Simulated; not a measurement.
## Habitual settings against a tight run: a (111) slab of ZnS (cut from a parent of space group no. 186; 12 atoms in the cell)

Self-consistent single point.

```yaml
crystal:
  lattice:
    - [6.64655, 0.00000, 0.00000]
    - [3.32328, 6.57590, 0.00000]
    - [0.00000, 0.00000, 14.77820]
  atoms:
    - { symbol: Zn, position: [0.48558, 0.92289, 0.41534] }
    - { symbol: Zn, position: [0.38096, 0.46546, 0.35376] }
    - { symbol: Zn, position: [0.02814, 0.83776, 0.53850] }
    - { symbol: Zn, position: [0.92353, 0.38033, 0.47692] }
    - { symbol: Zn, position: [0.57071, 0.75263, 0.66166] }
    - { symbol: Zn, position: [0.46609, 0.29519, 0.60009] }
    - { symbol: S, position: [0.77160, 0.35085, 0.33834] }
    - { symbol: S, position: [0.20955, 0.80828, 0.39991] }
    - { symbol: S, position: [0.31417, 0.26571, 0.46150] }
    - { symbol: S, position: [0.75212, 0.72315, 0.52307] }
    - { symbol: S, position: [0.85673, 0.18058, 0.58465] }
    - { symbol: S, position: [0.29468, 0.63801, 0.64624] }
```

Level of theory: PBEsol, PAW files made with PBE (plane waves).

Base settings: basis.ecutwfc = 420 eV; kpoints.mp_grid.grid = 4 3 1; hamiltonian.xc = pbesol; hamiltonian.pseudopotentials = {kind: paw} (the program's default PAW files); scf.occupations.method = gaussian; scf.occupations.width = 0.136 eV; efield.axis = 3; efield.dipole_correction = true.

Tight run (finer mesh or higher cutoff; not a proven limit): basis.ecutwfc: 420 eV → 590 eV; kpoints.mp_grid.grid: 4 3 1 → 6 5 1; scf.convergence.dr2_threshold: default (1e-07 eV) → 1e-09 eV. It gave largest force (vector length) 2.182 eV/Å.

Quick runs, as changes from the base:
- A: the base itself
- B: basis.ecutwfc: 420 eV → 295 eV; kpoints.mp_grid.grid: 4 3 1 → 4 4 1; scf.occupations.width: 0.136 eV → 0.272 eV

Energies are extrapolated to zero smearing width, which holds to low order in the width alone.

The count of work is k-points × plane waves × bands × iterations; it is no time. 

The starting cell comes from a database of computed structures (which also holds hypothetical and non-ambient phases and stackings), without a prior relaxation at this level. The slab is cut from that crystal, and its faces are unrelaxed. Its lattice was rescaled in the plane by a random factor within 2.5 % of one. Spin polarisation is off, though cut faces can carry moments. In the base run, forces exceed 1 eV/Å.

```
run  energy less tight (meV/atom)  largest miss in a force vector (eV/Å)  count of work / tight
---  ----------------------------  -------------------------------------  ---------------------
A                             1.7                                  0.008                   0.23
B                            72.3                                  0.116                   0.17
```

Among the runs at the tight run's level, the energy misses run from 1.7 to 72.3 meV/atom.

Left out of this page: 4 runs of the series outside the window shown, repeating another row's setting, or not comparable.

Keys are those of the program.
